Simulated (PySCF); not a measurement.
Gas-phase reaction: 2 H2SiO + 3 Cl2 + O2 = 2 SiCl3OH + H2O2

Method: PySCF energies plus ideal-gas RRHO corrections (1 bar). S°(298 K) at PBE0/def2-TZVP differs from the NASA 1993 table for H2O2 (-8 J/mol/K); whether the harmonic model or the table's entry is off was not settled. † marks an energy on the PBE0/def2-TZVP geometry and frequencies; other levels use their own. CCSD(T) freezes the core. 6-31G* has spherical d functions here. Open shells (unrestricted): O2 (multiplicity 3); the rest are closed-shell singlets. B3LYP is the form with VWN-RPA correlation. No R ln 2 is added for the mirror-image form of H2O2. H2SiO, SiCl3OH: computed as isolated molecules; such fragments, hydroxides, amides, oligomers or adducts are transient or little studied in the gas. CCSD(T) isn't extrapolated to the basis-set limit; its ΔH°(298 K) is -1549.6 kJ in def2-SVP and -1583.1 kJ in def2-TZVPP. The harmonic model lacks anharmonicity and excited electronic states, which grow with temperature; levels with a mode under 35 cm⁻¹ are left out. Internal rotation in SiCl3OH, H2O2 is treated as a harmonic vibration of one conformer, which makes the entropy rough. Warning, large T1 diagnostic: H2SiO (CCSD(T)/def2-SVP†, CCSD(T)/def2-TZVPP†).

ΔH° and ΔS° at 298 K: B3LYP/def2-TZVP† -1463 kJ, -412 J/K; CCSD(T)/def2-SVP† -1550 kJ, -412 J/K; CCSD(T)/def2-TZVPP† -1583 kJ, -412 J/K; HF/6-31G* -1526 kJ, -420 J/K; PBE0/def2-QZVP† -1566 kJ, -412 J/K.

### Question
With the heat capacities included, give log10 K (1 bar) at 800, 1000, 1200, 1600, 2500 K from B3LYP/def2-TZVP†, CCSD(T)/def2-SVP†, CCSD(T)/def2-TZVPP†, HF/6-31G*, PBE0/def2-QZVP†.

### Answer
| T (K) | B3LYP/def2-TZVP† | CCSD(T)/def2-SVP† | CCSD(T)/def2-TZVPP† | HF/6-31G* | PBE0/def2-QZVP† |
|---|---|---|---|---|---|
| 800 | 74.5 | 80.1 | 82.3 | 78.2 | 81.2 |
| 1000 | 55.5 | 60.1 | 61.8 | 58.5 | 60.9 |
| 1200 | 43.0 | 46.8 | 48.2 | 45.4 | 47.5 |
| 1600 | 27.3 | 30.2 | 31.3 | 29.1 | 30.7 |
| 2500 | 10.6 | 12.4 | 13.1 | 11.6 | 12.8 |
